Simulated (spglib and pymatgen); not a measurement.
Space group Pnma (No. 62); a = 16.721 Å, b = 4.573 Å, c = 8.973 Å, α = 90.00°, β = 90.00°, γ = 90.00°

```csv
atom,site,symmetry,x,y,z
Ca,4c,.m.,0.1562,0.2500,0.9748
Ca,4c,.m.,0.0561,0.7500,0.2506
Ca,4c,.m.,0.3663,0.2500,0.1298
In,4c,.m.,0.2073,0.2500,0.3642
Au,4c,.m.,0.2383,0.7500,0.1738
Au,4c,.m.,0.0477,0.2500,0.4672
Au,4c,.m.,0.4703,0.2500,0.4150
```

**Question.** What layers does a cut along (010) meet, and what is the surface unit cell?

**Answer.** Surface mesh 8.973 Å × 16.721 Å, angle 90.0°, area 150.04 Å². The stacking repeats (up to a lateral shift) every 4.573 Å. Layers (atoms within 0.1 Å grouped), per mesh:

```tsv
layer	height (Å)	atoms	gap to next (Å)
1	0.00	Au6 Ca6 In2	2.29
2	2.29	Au6 Ca6 In2	2.29
```

Structure: Materials Project mp-606503, relaxed with DFT. By spglib and pymatgen, symprec 0.01 Å.
